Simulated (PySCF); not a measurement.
Gas-phase reaction: SiCl2 + Si + SiH3Cl = 3 SiHCl

Method: PySCF energies plus ideal-gas RRHO corrections (1 bar). † marks an energy on the PBE0/def2-TZVP geometry and frequencies. MP2 freezes the core. Open shells (unrestricted): Si (multiplicity 3); the rest are closed-shell singlets. Spin-orbit splitting is ignored; it lowers the true energy and changes the entropy of Si. B3LYP is the form with VWN-RPA correlation. SiHCl: computed as isolated molecules; such fragments, hydroxides, amides, oligomers or adducts are transient or little studied in the gas. MP2 isn't extrapolated to the basis-set limit.

MP2/def2-TZVPP† gives ΔH°(298 K) = 56 kJ.

Question: What do B3LYP/def2-TZVP†, ωB97M-V/def2-TZVP†, ωB97X-V/def2-TZVP† give?

Answer: B3LYP/def2-TZVP†: 18 kJ; ωB97M-V/def2-TZVP†: 12 kJ; ωB97X-V/def2-TZVP†: 29 kJ. For scale, ΔH°(298 K) is 56 kJ at this level, 12 kJ at ωB97M-V/def2-TZVP†, and runs from -79 to 110 kJ over the 20 levels computed.
